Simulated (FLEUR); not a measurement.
# How the k mesh moves the magnetism of 1 ML Co on W(110), 1 substrate layers, part 3 of 3

Two starts of 1 ML Co on W(110), 1 substrate layers are run at each rung of the k mesh. Which rung is enough?

FLEUR MaX-R8.1; PBEsol; all-electron FLAPW film, Dirac cores, scalar-relativistic bands.

So far, largest spin moment in the muffin-tin sphere (μB): step 2 (rung 1 (mesh 4×4×1), start ferro +) 1.68; step 5 (rung 2 (mesh 3×6×1), start antiferro q=(1/2,1/2,0) +-) 1.37; step 6 (rung 3 (mesh 8×8×1), start ferro +) 1.69; step 7 (rung 3 (mesh 4×8×1), start antiferro q=(1/2,1/2,0) +-) 1.38; step 8 (rung 4 (mesh 10×10×1), start ferro +) 1.65.

### Step 9. Rung 4 (mesh 5×10×1), start antiferro q=(1/2,1/2,0) +-

The k list default-1 (kpts.xml, not shown) is a Γ-centred 5×10×1 mesh.

inp.xml

```
<?xml version="1.0" encoding="UTF-8" standalone="no"?>
<fleurInput fleurInputVersion="0.39">
   <comment>
      CoW
   </comment>
   <calculationSetup>
      <cutoffs Kmax="3.6" Gmax="10.8" GmaxXC="10.8" numbands="0"/>
      <scfLoop itmax="120" minDistance="0.00002" maxIterBroyd="15" imix="Anderson" alpha="0.03" precondParam="0.0" spinf="2.0" sdNocoIR="T"/>
      <coreElectrons ctail="T" frcor="F" kcrel="1" coretail_lmax="0"/>
      <xcFunctional name="PBEs" relativisticCorrections="F"/>
      <magnetism jspins="2"/>
      <soc l_soc="F" theta="0.0" phi="0.0" spav="F"/>
      <expertModes spex="0" secvar="F"/>
      <geometryOptimization l_f="F" forcealpha="1.0" forcemix="BFGS" epsdisp="0.00001" epsforce="0.00001"/>
      <ldaU l_linMix="F" mixParam="0.05" spinf="1.0"/>
   </calculationSetup>
   <cell>
      <bzIntegration valenceElectrons="62.0" mode="hist" fermiSmearingEnergy="0.00183747">
         <kPointListSelection listName="default-1"/>
         <xi:include xmlns:xi="http://www.w3.org/2001/XInclude" href="kpts.xml"> </xi:include>
      </bzIntegration>
      <xi:include xmlns:xi="http://www.w3.org/2001/XInclude" href="sym.xml"> </xi:include>
      <filmLattice scale="1.0" dVac="9.45" dTilda="11.95">
         <bravaisMatrixFilm>
            <row-1>    5.9803973692603734    -8.4575599775012797</row-1>
            <row-2>    5.9803973692603734     0.0000000000000000</row-2>
         </bravaisMatrixFilm>
         <vacuumEnergyParameters vacuum="1" spinUp="-.25" spinDown="-.25"/>
         <vacuumEnergyParameters vacuum="2" spinUp="-.25" spinDown="-.25"/>
      </filmLattice>
   </cell>
   <atomSpecies>
      <species name="Tungsten (W)" element="W" atomicNumber="74">
         <mtSphere radius="2.35" gridPoints="777" logIncrement="0.017"/>
         <atomicCutoffs lmax="8" lnonsphr="6"/>
         <electronConfig flipSpins="F">
            <coreConfig>(1s1/2) (2s1/2) (2p1/2) (2p3/2) (3s1/2) (3p1/2) (3p3/2) (4s1/2) (3d3/2) (3d5/2) (4p1/2) (4p3/2) (4d3/2) (4d5/2) (4f5/2) (4f7/2)</coreConfig>
            <valenceConfig>(5s1/2) (5p1/2) (5p3/2) (6s1/2) (5d3/2) (5d5/2)</valenceConfig>
            <stateOccupation state="(5d3/2)" spinUp="0.800000" spinDown="0.800000"/>
            <stateOccupation state="(5d5/2)" spinUp="1.200000" spinDown="1.200000"/>
         </electronConfig>
         <energyParameters s="6" p="6" d="5" f="5"/>
         <lo type="SCLO" l="0" n="5" eDeriv="0"/>
         <lo type="SCLO" l="1" n="5" eDeriv="0"/>
      </species>
      <species name="Cobalt (Co2.000" element="Co" atomicNumber="27">
         <mtSphere radius="2.35" gridPoints="777" logIncrement="0.016"/>
         <atomicCutoffs lmax="8" lnonsphr="6"/>
         <electronConfig flipSpins="F">
            <coreConfig>(1s1/2) (2s1/2) (2p1/2) (2p3/2)</coreConfig>
            <valenceConfig>(3s1/2) (3p1/2) (3p3/2) (4s1/2) (3d3/2) (3d5/2)</valenceConfig>
            <stateOccupation state="(3d3/2)" spinUp="1.5" spinDown="1.3"/>
            <stateOccupation state="(3d5/2)" spinUp="3.0" spinDown="1.2"/>
         </electronConfig>
         <energyParameters s="4" p="4" d="3" f="4"/>
         <lo type="SCLO" l="0" n="3" eDeriv="0"/>
         <lo type="SCLO" l="1" n="3" eDeriv="0"/>
      </species>
      <species name="Cobalt (Co-2.000" element="Co" atomicNumber="27">
         <mtSphere radius="2.35" gridPoints="777" logIncrement="0.016"/>
         <atomicCutoffs lmax="8" lnonsphr="6"/>
         <electronConfig flipSpins="F">
            <coreConfig>(1s1/2) (2s1/2) (2p1/2) (2p3/2)</coreConfig>
            <valenceConfig>(3s1/2) (3p1/2) (3p3/2) (4s1/2) (3d3/2) (3d5/2)</valenceConfig>
            <stateOccupation state="(3d3/2)" spinUp="1.3" spinDown="1.5"/>
            <stateOccupation state="(3d5/2)" spinUp="1.2" spinDown="3.0"/>
         </electronConfig>
         <energyParameters s="4" p="4" d="3" f="4"/>
         <lo type="SCLO" l="0" n="3" eDeriv="0"/>
         <lo type="SCLO" l="1" n="3" eDeriv="0"/>
      </species>
   </atomSpecies>
   <atomGroups>
      <atomGroup species="Tungsten (W)">
         <filmPos label="                   1">.0000000000 .0000000000 -1.9734669799</filmPos>
         <force calculate="T" relaxXYZ="TTT"/>
      </atomGroup>
      <atomGroup species="Tungsten (W)">
         <filmPos label="                   2">1.000/2.000 .0000000000 -1.9734669799</filmPos>
         <force calculate="T" relaxXYZ="TTT"/>
      </atomGroup>
      <atomGroup species="Cobalt (Co2.000">
         <filmPos label="                   3">.0000000000 1.000/2.000 1.9734669799</filmPos>
         <force calculate="T" relaxXYZ="TTT"/>
      </atomGroup>
      <atomGroup species="Cobalt (Co-2.000">
         <filmPos label="                   4">1.000/2.000 1.000/2.000 1.9734669799</filmPos>
         <force calculate="T" relaxXYZ="TTT"/>
      </atomGroup>
   </atomGroups>
   <output dos="F" band="F" slice="F">
      <bandDOS minEnergy="-.5*Htr" maxEnergy="0.5*Htr" sigma="0.015" storeEVData="T"/>
      <plotting iplot="0" polar="F">
         <plot TwoD="T" vec1="  1.0  0.0  0.0" vec2="  0.0  1.0  0.0" vec3="  0.0  0.0  1.0" zero="  0.0  0.0 -0.5" file="plot"/>
      </plotting>
      <moessbauerParams electricFieldGradient="F" isomerShift="F" coreHyperfine="F" valenceHyperfine="F"/>
   </output>
</fleurInput>
```

crystal.txt

```
CoW
&input film=T cartesian=F /
3.16469000000  -4.47554800000  0.00000000000
3.16469000000  0.00000000000  0.00000000000
0.00000000000  0.00000000000  1.00000000000
1.8897261246
1.0 1.0 1.0

4
74 0.00000000000  0.00000000000  -1.97346697988
74 0.50000000000  0.00000000000  -1.97346697988
27 0.00000000000  0.50000000000  1.97346697988 : 2.000
27 0.50000000000  0.50000000000  1.97346697988 : -2.000

&kpt div1=5 div2=10 div3=1 gamma=T /
```

Command:

```bash
> OMP_NUM_THREADS=1 inpgen -f crystal.txt > inpgen.log  # inp.xml is then edited as shown
> OMP_NUM_THREADS=1 mpirun -n 4 fleur_MPI > fleur.log
```

What it wrote:

```text
[banner, memory and clock lines left out]
Welcome to FLEUR        (www.flapw.de)
      MaX-Release 8.1          (www.max-centre.eu)

 ========== k-point set info ==========
 Selected k-point list: default-1
 k-point list type: mesh
 0 x 0 x 0
 Number of k points: 28

 [... set-up left out ...]
 Iteration:     1   Distance:      13.18294861 me/bohr^3
 [... lines of the core solver left out ...]
[... rest left out ...]

--- out.xml (last complete iteration) ---
<iteration numberForCurrentRun="   55" overallNumber="   55">
         [... left out ...]
[...]
<sumOfEigenvalues value="   -21501.4977996457">
               <coreElectrons value="-21422.2357054605"/>
               <valenceElectrons value="-79.2620941852"/>
            </sumOfEigenvalues>
         [... left out ...]
            <freeEnergy value="-35107.0776463282"/>
            <extrapolationTo0K value="-35107.0762999987"/>
         </totalEnergy>
         <densityConvergence units="me/bohr^3">
            <chargeDensity spin="1" distance="0.0000103558"/>
            <chargeDensity spin="2" distance="0.0000102843"/>
            <overallChargeDensity distance="0.0000111929"/>
            <spinDensity distance="0.0000173418"/>
         </densityConvergence>
      </iteration>
```

The job ended after 4.4 min (4 MPI ranks of Arm Neoverse V1, shared host; peak memory 0.69 GiB; 18 min of CPU time).

Read from the output:

```yaml
free_energy: -955312.2498 eV
program_s_band_gap_on_this_mesh_in_a_metal_only_a_level_spacing: 9.07e-8 eV
magnetization: 0 μB
final_state: antiferromagnetic
largest_moment: 1.347 μB
```

This start lies +127.7 meV a seeded atom from the first, a change of -11.3 meV since rung 3; its largest moment is 1.35 μB.

### Step 10. Rung 5 (mesh 14×14×1), start ferro +

The k list default-1 (kpts.xml, not shown) is a Γ-centred 14×14×1 mesh.

inp.xml, as its differences from that of step 9:

```diff
@@ -17,3 +17,3 @@
    <cell>
-      <bzIntegration valenceElectrons="62.0" mode="hist" fermiSmearingEnergy="0.00183747">
+      <bzIntegration valenceElectrons="31.0" mode="hist" fermiSmearingEnergy="0.00183747">
          <kPointListSelection listName="default-1"/>
@@ -24,4 +24,4 @@
          <bravaisMatrixFilm>
-            <row-1>    5.9803973692603734    -8.4575599775012797</row-1>
-            <row-2>    5.9803973692603734     0.0000000000000000</row-2>
+            <row-1>    2.9901986846301867    -4.2287799887506399</row-1>
+            <row-2>    2.9901986846301867     4.2287799887506399</row-2>
          </bravaisMatrixFilm>
@@ -58,15 +58,2 @@
       </species>
-      <species name="Cobalt (Co-2.000" element="Co" atomicNumber="27">
-         <mtSphere radius="2.35" gridPoints="777" logIncrement="0.016"/>
-         <atomicCutoffs lmax="8" lnonsphr="6"/>
-         <electronConfig flipSpins="F">
-            <coreConfig>(1s1/2) (2s1/2) (2p1/2) (2p3/2)</coreConfig>
-            <valenceConfig>(3s1/2) (3p1/2) (3p3/2) (4s1/2) (3d3/2) (3d5/2)</valenceConfig>
-            <stateOccupation state="(3d3/2)" spinUp="1.3" spinDown="1.5"/>
-            <stateOccupation state="(3d5/2)" spinUp="1.2" spinDown="3.0"/>
-         </electronConfig>
-         <energyParameters s="4" p="4" d="3" f="4"/>
-         <lo type="SCLO" l="0" n="3" eDeriv="0"/>
-         <lo type="SCLO" l="1" n="3" eDeriv="0"/>
-      </species>
    </atomSpecies>
@@ -77,12 +64,4 @@
       </atomGroup>
-      <atomGroup species="Tungsten (W)">
-         <filmPos label="                   2">1.000/2.000 .0000000000 -1.9734669799</filmPos>
-         <force calculate="T" relaxXYZ="TTT"/>
-      </atomGroup>
       <atomGroup species="Cobalt (Co2.000">
-         <filmPos label="                   3">.0000000000 1.000/2.000 1.9734669799</filmPos>
-         <force calculate="T" relaxXYZ="TTT"/>
-      </atomGroup>
-      <atomGroup species="Cobalt (Co-2.000">
-         <filmPos label="                   4">1.000/2.000 1.000/2.000 1.9734669799</filmPos>
+         <filmPos label="                   2">1.000/2.000 1.000/2.000 1.9734669799</filmPos>
          <force calculate="T" relaxXYZ="TTT"/>
```

crystal.txt

```
CoW
&input film=T cartesian=F /
1.58234500000  -2.23777400000  0.00000000000
1.58234500000  2.23777400000  0.00000000000
0.00000000000  0.00000000000  1.00000000000
1.8897261246
1.0 1.0 1.0

2
74 0.00000000000  0.00000000000  -1.97346697988
27 0.50000000000  0.50000000000  1.97346697988 : 2.000

&kpt div1=14 div2=14 div3=1 gamma=T /
```

What it wrote:

```text
[banner, memory and clock lines left out]
Welcome to FLEUR        (www.flapw.de)
      MaX-Release 8.1          (www.max-centre.eu)

 ========== k-point set info ==========
 Selected k-point list: default-1
 k-point list type: mesh
 0 x 0 x 0
 Number of k points: 60

 [... set-up left out ...]
 Iteration:     1   Distance:      13.00701359 me/bohr^3
 [... lines of the core solver left out ...]
 Iteration:     2   Distance:      16.67061657 me/bohr^3
 [... lines of the core solver left out ...]
[... rest left out ...]

--- out.xml (last complete iteration) ---
[...]
<sumOfEigenvalues value="   -10750.8354215919">
               <coreElectrons value="-10711.0898104246"/>
               <valenceElectrons value="-39.7456111673"/>
            </sumOfEigenvalues>
         [... left out ...]
            <freeEnergy value="-17553.5438529108"/>
            <extrapolationTo0K value="-17553.5433289764"/>
         </totalEnergy>
         <densityConvergence units="me/bohr^3">
            <chargeDensity spin="1" distance="0.0000040450"/>
            <chargeDensity spin="2" distance="0.0000081792"/>
            <overallChargeDensity distance="0.0000096108"/>
            <spinDensity distance="0.0000086113"/>
         </densityConvergence>
      </iteration>
```

Run time: 77 s. Hardware: 4 MPI ranks; peak memory 0.31 GiB; 5.1 min of CPU time.

Read from the output:

| Property | Result |
| --- | --- |
| free energy | -477656.2618 eV |
| program's band gap on this mesh (in a metal only a level spacing) | 0.005293 eV |
| magnetization | 1.636 μB |
| final state | ferromagnetic |
| largest moment | 1.679 μB |

The largest moment moves by +0.03 μB from rung 4, at 1.4 times its CPU time.

### Step 11. Rung 5 (mesh 7×14×1), start antiferro q=(1/2,1/2,0) +-

The k list default-1 (kpts.xml, not shown) is a Γ-centred 7×14×1 mesh.

inp.xml, as its differences from that of step 10:

```diff
@@ -17,3 +17,3 @@
    <cell>
-      <bzIntegration valenceElectrons="31.0" mode="hist" fermiSmearingEnergy="0.00183747">
+      <bzIntegration valenceElectrons="62.0" mode="hist" fermiSmearingEnergy="0.00183747">
          <kPointListSelection listName="default-1"/>
@@ -24,4 +24,4 @@
          <bravaisMatrixFilm>
-            <row-1>    2.9901986846301867    -4.2287799887506399</row-1>
-            <row-2>    2.9901986846301867     4.2287799887506399</row-2>
+            <row-1>    5.9803973692603734    -8.4575599775012797</row-1>
+            <row-2>    5.9803973692603734     0.0000000000000000</row-2>
          </bravaisMatrixFilm>
@@ -58,2 +58,15 @@
       </species>
+      <species name="Cobalt (Co-2.000" element="Co" atomicNumber="27">
+         <mtSphere radius="2.35" gridPoints="777" logIncrement="0.016"/>
+         <atomicCutoffs lmax="8" lnonsphr="6"/>
+         <electronConfig flipSpins="F">
+            <coreConfig>(1s1/2) (2s1/2) (2p1/2) (2p3/2)</coreConfig>
+            <valenceConfig>(3s1/2) (3p1/2) (3p3/2) (4s1/2) (3d3/2) (3d5/2)</valenceConfig>
+            <stateOccupation state="(3d3/2)" spinUp="1.3" spinDown="1.5"/>
+            <stateOccupation state="(3d5/2)" spinUp="1.2" spinDown="3.0"/>
+         </electronConfig>
+         <energyParameters s="4" p="4" d="3" f="4"/>
+         <lo type="SCLO" l="0" n="3" eDeriv="0"/>
+         <lo type="SCLO" l="1" n="3" eDeriv="0"/>
+      </species>
    </atomSpecies>
@@ -64,4 +77,12 @@
       </atomGroup>
+      <atomGroup species="Tungsten (W)">
+         <filmPos label="                   2">1.000/2.000 .0000000000 -1.9734669799</filmPos>
+         <force calculate="T" relaxXYZ="TTT"/>
+      </atomGroup>
       <atomGroup species="Cobalt (Co2.000">
-         <filmPos label="                   2">1.000/2.000 1.000/2.000 1.9734669799</filmPos>
+         <filmPos label="                   3">.0000000000 1.000/2.000 1.9734669799</filmPos>
+         <force calculate="T" relaxXYZ="TTT"/>
+      </atomGroup>
+      <atomGroup species="Cobalt (Co-2.000">
+         <filmPos label="                   4">1.000/2.000 1.000/2.000 1.9734669799</filmPos>
          <force calculate="T" relaxXYZ="TTT"/>
```

crystal.txt

```
CoW
&input film=T cartesian=F /
3.16469000000  -4.47554800000  0.00000000000
3.16469000000  0.00000000000  0.00000000000
0.00000000000  0.00000000000  1.00000000000
1.8897261246
1.0 1.0 1.0

4
74 0.00000000000  0.00000000000  -1.97346697988
74 0.50000000000  0.00000000000  -1.97346697988
27 0.00000000000  0.50000000000  1.97346697988 : 2.000
27 0.50000000000  0.50000000000  1.97346697988 : -2.000

&kpt div1=7 div2=14 div3=1 gamma=T /
```

What it wrote:

```text
[banner, memory and clock lines left out]
Welcome to FLEUR        (www.flapw.de)
      MaX-Release 8.1          (www.max-centre.eu)

 ========== k-point set info ==========
 Selected k-point list: default-1
 k-point list type: mesh
 0 x 0 x 0
 Number of k points: 52

 [... set-up left out ...]
 Iteration:     1   Distance:      13.19409250 me/bohr^3
 [... lines of the core solver left out ...]
[... rest left out ...]

--- out.xml (last complete iteration) ---
<iteration numberForCurrentRun="   53" overallNumber="   53">
         [... left out ...]
[...]
<sumOfEigenvalues value="   -21501.5288779088">
               <coreElectrons value="-21422.2603936874"/>
               <valenceElectrons value="-79.2684842214"/>
            </sumOfEigenvalues>
         [... left out ...]
            <freeEnergy value="-35107.0782690434"/>
            <extrapolationTo0K value="-35107.0769595928"/>
         </totalEnergy>
         <densityConvergence units="me/bohr^3">
            <chargeDensity spin="1" distance="0.0000074062"/>
            <chargeDensity spin="2" distance="0.0000080740"/>
            <overallChargeDensity distance="0.0000094499"/>
            <spinDensity distance="0.0000122793"/>
         </densityConvergence>
      </iteration>
```

Wall time 6.7 min (4 MPI ranks); peak memory 0.72 GiB.

Read from the output:

- free energy: -955312.2667 eV
- program's band gap on this mesh (in a metal only a level spacing): 7.60e-9 eV
- magnetization: 0 μB
- final state: antiferromagnetic
- largest moment: 1.349 μB

This start lies +128.4 meV a seeded atom from the first, a change of +0.7 meV since rung 4; its largest moment is 1.35 μB.

### Step 12. Side by side

Ladder, by row:

```csv
rung,mesh,state from the first start,state from the second start,second less first (meV a seeded atom),"moment, first (μB)","moment, second (μB)","CPU time (s), all starts"
1,4x4x1,ferromagnetic,antiferromagnetic,100.7,1.679,1.368,401.2
2,6x6x1,ferromagnetic,antiferromagnetic,125,1.6,1.373,812
3,8x8x1,ferromagnetic,antiferromagnetic,139,1.694,1.381,1015
4,10x10x1,ferromagnetic,antiferromagnetic,127.7,1.654,1.347,1294
5,14x14x1,ferromagnetic,antiferromagnetic,128.4,1.679,1.349,1906
```

### Step 13. Summary of results

| Property | Result |
| --- | --- |
| range of the moment in the table, first start | 1.60 to 1.69 μB |
| range of CPU time | 6.7 min to 32 min |
| range of the energy difference | 101 to 139 meV a seeded atom |
| first rung from which all stay within 6.4 meV of the last, moments within 0.06 μB | 4 |

From rung 4 on the result stays within 0.68 meV of the last rung, inside the margin of 6.4 meV (5 % of the last value, 2 meV at least; moments within 0.06 μB), at 68 % of the last rung's cost. The first start ends lower on every rung, so the sign of the difference is steady; whether functional and cell give the true order is another matter. Differences are of free energies, so a wide smearing enters them. With one substrate layer the cell is a free-standing, unrelaxed film and no surface.

[Logs and program files are shortened in this print: banners, set-up blocks, solver, clock and traceback lines can be left out without a mark of their own.]

[Logs are printed without paths, hosts, clocks, repeated set-up lines and the standing remarks that a program may print on its own settings, such as how far it seeks lower states.]

[Hosts, paths, dates, database ids (printed as entryN), source tags and the programs' standing remarks are cut or masked in the printed files.]

[Where a cell is said to come from a database of computed structures, the database is the Materials Project.]
